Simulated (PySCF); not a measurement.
BH3Na, SMILES [BH3-][Na], charge -1. Atoms are numbered in the order given.

```xyz
5

B      0.0000     0.0000    -1.7029
Na     0.0000     0.0000     1.2597
H      1.0367    -0.5985    -1.7808
H      0.0000     1.1971    -1.7808
H     -1.0367    -0.5985    -1.7808
```
Charge -1, spin multiplicity 1.

Geometry: B3LYP-D3(BJ)/def2-TZVPD.

Two levels are set side by side: PBE/pcJ-1 (PySCF) and B3LYP/pcJ-1 (PySCF). One-bond couplings, all four terms, same geometry. Isotopes: 11B, 1H, 23Na. Differences are taken from unrounded values.

```tsv
quantity	B3LYP	PBE	PBE minus B3LYP
¹J(B1,H3) (Hz)	123.7	109.6	-14.1
¹J(B1,H4) (Hz)	123.7	109.6	-14.1
¹J(B1,H5) (Hz)	123.7	109.6	-14.1
```

Rough cost on one machine, each run with all the roots and properties that it gave: B3LYP against PBE within a factor of 2.
